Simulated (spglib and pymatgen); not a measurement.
Space group Pnma (No. 62); a = 7.022 Å, b = 9.528 Å, c = 6.390 Å, α = β = γ = 90.00°

| atom | site | symmetry | x | y | z |
|---|---|---|---|---|---|
| Tb | 4c | .m. | 0.1002 | 0.2500 | 0.0402 |
| Sc | 4b | -1 | 0.0000 | 0.0000 | 0.5000 |
| S | 8d | 1 | 0.3154 | 0.0704 | 0.3239 |
| S | 4c | .m. | 0.0470 | 0.7500 | 0.3568 |

Question: How many optical modes are there at Γ, of which symmetry, and which show in IR and Raman spectra?

Answer: Point group mmm, 20 atoms in the primitive cell, 60 modes. Γ = 7Ag + 5B1g + 7B2g + 5B3g + 8Au + 10B1u + 8B2u + 10B3u. Acoustic: B1u + B2u + B3u. IR active: 9B1u + 7B2u + 9B3u. Raman active: 7Ag + 5B1g + 7B2g + 5B3g. Silent: 8Au. (Labels as in phonopy's character tables, standard setting.)

Question: Which tensor components does the point group allow?

Answer: 
| Item | Result |
|---|---|
| Point group | mmm |
| Centre of inversion | yes |
| Chiral (Sohncke) group | no |
| Spontaneous polarisation | forbidden |
| Dielectric tensor | 3 independent; non-zero ε11, ε22, ε33 |
| Piezoelectric tensor | all zero |
| Elastic tensor | 9 independent; non-zero C11, C12, C13, C22, C23, C33, C44, C55, C66 |

(Cartesian frame: a along x, b in the xy plane; Voigt indices.)

Structure: Materials Project mp-1188262, relaxed with DFT. (spglib and pymatgen; tolerance 0.01 Å.)
